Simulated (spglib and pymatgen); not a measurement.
# La3Ga4Cl: one structure

A powder of La3Ga4Cl is tetragonal.

Simulated powder pattern, Cu Kα, λ = 1.54184 Å (kinematic, ideal powder, no thermal factors, no anomalous dispersion; the 18 strongest lines at most, above 1 %, up to 2θ = 90°):

| 2θ (°) | I/Imax (%) |
|---|---|
| 25.54 | 25 |
| 26.79 | 16 |
| 30.87 | 12 |
| 31.36 | 29 |
| 33.98 | 100 |
| 34.63 | 72 |
| 44.58 | 7.7 |
| 47.06 | 7.4 |
| 47.41 | 34 |
| 49.78 | 10.0 |
| 51.92 | 13 |
| 60.02 | 8.4 |
| 62.35 | 17 |
| 66.16 | 19 |
| 68.76 | 7.7 |
| 69.36 | 8.0 |
| 77.51 | 7.1 |
| 87.77 | 9.0 |

Question: What lattice and cell parameters give these lines?

Answer: Centring I, a = b = 8.192 Å, c = 11.410 Å, α = β = γ = 90.00°. Lines: 25.54° (211), 26.79° (202), 30.87° (220), 31.36° (004), 33.98° (213), 34.63° (310), 44.58° (224), 47.06° (330), 47.41° (314), 49.78° (420), 51.92° (413), 60.02° (424), 62.35° (217), 66.16° (523), 68.76° (600), 69.36° (336), 77.51° (604), 87.77° (527). The structure behind the pattern has space group I4/mcm (No. 140); the lines alone need not fix it.

Coordinates from mp-631194 of the Materials Project (computed, not measured). Analysis: spglib and pymatgen, 0.01 Å.
